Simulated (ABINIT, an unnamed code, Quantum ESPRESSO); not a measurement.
**One structure in several programs: NaLiICl (P1, 4 atoms in the cell)**

Self-consistent single point.

```
CELL_PARAMETERS angstrom
      4.09164     0.00000     0.00000
      0.00000     4.09164     0.00000
      0.00000     0.00000     6.21534
ATOMIC_POSITIONS crystal
  Na 0.49334 0.48004 0.51119
  Li 0.00176 0.01843 0.99629
  I  0.49678 0.47942 0.99479
  Cl 0.00812 0.02211 0.49772
```

Shared settings, as the unnamed code writes them: kpoints.mp_grid.grid = 4 4 3; magnetization.spin_orbit = true; scf.occupations.method = fermi_dirac; scf.occupations.width = 0.01 eV. Potentials and cutoffs stand in the table.

| code | model | pressure (GPa) | largest force (eV/Å) | gap on the mesh (eV) | cutoff |
|---|---|---|---|---|---|
| ABINIT | LDA (PW92), spin-orbit coupling, PAW (JTH v2.0 LDA PAW) | -2.05 | 0.242 | 3.725 | 30 Ha |
| unnamed code | LDA (PW92) with spin-orbit coupling, PAW files made with PBE | -2.02 | 0.239 | 3.734 | 420 eV |
| Quantum ESPRESSO | LDA (PZ), spin-orbit coupling, PseudoDojo fully relativistic norm-conserving (PBE) pseudopotentials | -1.81 | 0.261 | 3.677 | 90 Ry |

Size of the force on each atom (eV/Å): Sizes of forces hide their directions.

```
code                Na1    Li2     I3    Cl4
----------------  -----  -----  -----  -----
ABINIT            0.232  0.127  0.242  0.177
unnamed           0.222  0.125  0.239  0.167
Quantum ESPRESSO  0.234  0.142  0.261  0.173
```

Gaps are read on the mesh.

The spread over the programs that give each value: pressure within 0.24 GPa; largest force within 0.022 eV/Å; gap on the mesh within 0.057 eV.

The unnamed code's pressure is given at a fixed set of plane waves, as the other plane-wave codes print theirs. The same LDA comes in different parametrisations, which differ slightly.

The starting cell comes from a database of computed structures (which also holds hypothetical and non-ambient phases and stackings), without a prior relaxation at this level. Its atoms were displaced at random from the sites of space group no. 123.

Keys are those of the unnamed code.
